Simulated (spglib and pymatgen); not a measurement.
SrBr2: one structure

```cif
data_Br8Sr4
_chemical_formula_sum 'Sr4 Br8'
_space_group_name_H-M_alt 'Pnma'
_space_group_IT_number 62
_space_group_name_Hall '-P 2ac 2n'
_cell_length_a 11.39591
_cell_length_b 4.73753
_cell_length_c 7.83341
_cell_angle_alpha 90.000
_cell_angle_beta 90.000
_cell_angle_gamma 90.000
loop_
_atom_site_label
_atom_site_type_symbol
_atom_site_symmetry_multiplicity
_atom_site_Wyckoff_symbol
_atom_site_fract_x
_atom_site_fract_y
_atom_site_fract_z
_atom_site_occupancy
Sr1 Sr 4 c 0.33164 0.25000 0.36863 1
Br1 Br 4 c 0.10882 0.25000 0.12209 1
Br2 Br 4 c 0.12597 0.25000 0.62510 1
```

### Question
Treat the ions as point charges Sr +2, Br -1: what are the Madelung potentials and the lattice sum per formula unit?

### Answer
Ewald energy -22.27 eV per SrBr2 (-2149 kJ/mol). Potentials: Sr (4c) -14.21 V, Br (4c at 0.109, 0.250, 0.122) 8.54 V, Br (4c at 0.126, 0.250, 0.625) 7.59 V (zero of potential: the cell average). This is the point-charge term alone, without repulsion, polarisation or covalency.

Structure: Materials Project mp-567744, relaxed with DFT. Worked out with spglib and pymatgen to 0.01 Å.
